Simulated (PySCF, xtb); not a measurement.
B(H)(OMe)(NH2) (CH6BNO), SMILES COBN. Atoms are numbered in the order given.

```xyz
10

B      0.6741    -0.7169     0.0000
H      1.7386    -1.2873     0.0000
O      0.7069     0.6500     0.0000
C     -0.4682     1.4218     0.0000
H     -1.0890     1.2297     0.8957
H     -0.1911     2.4867     0.0000
H     -1.0890     1.2297    -0.8957
N     -0.5183    -1.4653     0.0000
H     -0.5071    -2.4766     0.0000
H     -1.4510    -1.0711     0.0000
```

Geometry: B3LYP-D3(BJ)/def2-SVP. One conformer was computed; it need not be the lowest.

Level of theory: IEF-PCM-B3LYP/def2-SVP in PySCF.

The values are the electrostatic part of the solvation free energy, E(continuum) − E(gas) at the gas-phase geometry, in a cavity of scaled van der Waals radii (PySCF's table); cavitation and dispersion terms are not included. In vacuum the orbital gap is 8.53 eV. The dipole moment in vacuum is 2.80 D.

```
solvent              ε  ΔG(elec) (kcal/mol)  dipole (D)  gap (eV)
---------------  -----  -------------------  ----------  --------
water            78.36                 -5.0        3.56      8.59
tetrahydrofuran   7.43                 -4.0        3.40      8.63
diethylether      4.24                 -3.3        3.29      8.66
```

For comparison, GFN2-xTB/ALPB(water) (xtb, at the GFN2-xTB geometry, all terms of that model) gives -3.9 kcal/mol.
